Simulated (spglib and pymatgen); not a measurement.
The cell below is in an arbitrary setting: basis, origin, orientation and order of atoms are not standard.

```
F2
1.0
    2.65050     1.51732     0.00000
    3.19756     0.00000     6.72610
   -0.54707    -1.51732    -6.72610
F
4
Direct
  0.06651   0.89246   0.37944
  0.27381   0.90146   0.58674
  0.18340   0.31160   0.49633
  0.15692   0.48232   0.46985
```

Question: Find the space group, the conventional cell and the occupied Wyckoff positions.

Answer: Monoclinic, point group 2/m, Pearson symbol mS8; the primitive cell holds 4 atoms. Sites, in one of the equivalent choices of origin:

Space group C2/m (No. 12); a = 5.301 Å, b = 3.035 Å, c = 7.047 Å, α = γ = 90.00°, β = 107.37°

```json
[
 {"atom": "F", "site": "4i", "symmetry": "m", "x": "0.0045", "y": "0.5000", "z": "0.4009"},
 {"atom": "F", "site": "4i", "symmetry": "m", "x": "0.0854", "y": "0.0000", "z": "0.0986"}
]
```

Structure: Materials Project mp-561367, relaxed with DFT. By spglib and pymatgen, symprec 0.01 Å.
